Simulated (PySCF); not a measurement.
Be3, SMILES [Be]1[Be][Be]1. Atoms are numbered in the order given.

```xyz
3

Be    -1.2628     0.0000     0.0000
Be     0.6314    -1.0936     0.0000
Be     0.6314     1.0936     0.0000
```
Charge 0, spin multiplicity 1.

Geometry optimised at B3LYP-D3(BJ)/def2-TZVPD.

Vertical ionisation energy (IE) and electron affinity (EA) in eV. Rows of orbital energies are one-electron estimates. Where ΔSCF, EOM or ADC give a negative EA the extra electron is unbound and the value depends on the basis.

```tsv
level	IE	EA
−ε(HOMO), −ε(LUMO), PBE0/def2-TZVPD (PySCF)	5.58	2.98
−ε(HOMO), −ε(LUMO), ωB97X/def2-TZVPD (PySCF)	(withheld)	(withheld)
−ε(HOMO), −ε(LUMO), PBE/def2-TZVPD (PySCF)	4.91	3.81
```

**Question.** Fill in the missing entries. (The exact figures need the calculation; the answer reports its results.)

**Answer.** 
- −ε(HOMO), −ε(LUMO), ωB97X/def2-TZVPD (PySCF), IE: 7.28
- −ε(HOMO), −ε(LUMO), ωB97X/def2-TZVPD (PySCF), EA: 0.90
